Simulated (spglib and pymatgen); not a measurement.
## Na2MgCrF7: a form to analyse

```cif
data_Cr4F28Mg4Na8
_chemical_formula_sum 'Na8 Mg4 Cr4 F28'
_space_group_name_H-M_alt 'Imma'
_space_group_IT_number 74
_space_group_name_Hall '-I 2b 2'
_cell_length_a 7.27036
_cell_length_b 10.41641
_cell_length_c 7.50781
_cell_angle_alpha 90.000
_cell_angle_beta 90.000
_cell_angle_gamma 90.000
loop_
_space_group_symop_operation_xyz
  'x, y, z'
  '-x, -y, -z'
  '-x, -y+1/2, z'
  'x, y+1/2, -z'
  'x, -y, -z'
  '-x, y, z'
  '-x, y+1/2, -z'
  'x, -y+1/2, z'
  'x+1/2, y+1/2, z+1/2'
  '-x+1/2, -y+1/2, -z+1/2'
  '-x+1/2, -y, z+1/2'
  'x+1/2, y, -z+1/2'
  'x+1/2, -y+1/2, -z+1/2'
  '-x+1/2, y+1/2, z+1/2'
  '-x+1/2, y, -z+1/2'
  'x+1/2, -y, z+1/2'
loop_
_atom_site_label
_atom_site_type_symbol
_atom_site_symmetry_multiplicity
_atom_site_Wyckoff_symbol
_atom_site_fract_x
_atom_site_fract_y
_atom_site_fract_z
_atom_site_occupancy
Na1 Na 4 a 0.00000 0.00000 0.00000 1
Na2 Na 4 d 0.25000 0.25000 0.75000 1
Mg1 Mg 4 c 0.25000 0.25000 0.25000 1
Cr1 Cr 4 b 0.00000 0.00000 0.50000 1
F1 F 8 h 0.00000 0.09167 0.72944 1
F2 F 16 j 0.30361 0.11589 0.06727 1
F3 F 4 e 0.00000 0.25000 0.14844 1
```

Question: With the formal charges Na +1, Mg +2, Cr +3, F -1, give the electrostatic site potentials and the Ewald energy per formula unit.

Answer: Ewald energy -121.76 eV per Na2MgCrF7 (-11748 kJ/mol). Potentials: Na (4a) -11.47 V, Na (4d) -10.90 V, Mg (4c) -22.47 V, Cr (4b) -29.67 V, F (8h) 11.95 V, F (16j) 13.09 V, F (4e) 10.93 V (zero of potential: the cell average). This is the point-charge term alone, without repulsion, polarisation or covalency.

Structure: Materials Project mp-1210432, relaxed with DFT. Analysis: spglib and pymatgen, 0.01 Å.
